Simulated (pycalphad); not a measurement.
Computed with pycalphad from the COST 507 light-alloy database (1999), at 1 atm. These are 1990s assessments: newer ones move some temperatures and phases. Diffusion is slow at the low end, where real alloys seldom reach equilibrium.

Question: How does the equilibrium phase assembly of Al-9.78Mn-0.34Fe (at.%) change on cooling from 1577 °C to 227 °C?

Answer: 
```csv
T (°C),phases above,phases below
893.5,liquid,AL4MN + liquid
717.8,AL4MN + liquid,AL4MN + AL6MN + liquid
709.3,AL4MN + AL6MN + liquid,AL6MN + liquid
657.9,AL6MN + liquid,AL6MN + fcc
431.4,AL6MN + fcc,AL12MN + AL6MN + fcc
301.4,AL12MN + AL6MN + fcc,AL12MN + AL6MN
```
Changes were sought between steps of 75 K, so a narrower field can be missed.

Database names, with the compositions (at.%) that they take in these runs: AL4MN: Al 80 Mn 19 Fe 0; AL6MN: Al 86 Mn 13 Fe 0; AL12MN: Al 92 Mn 8.
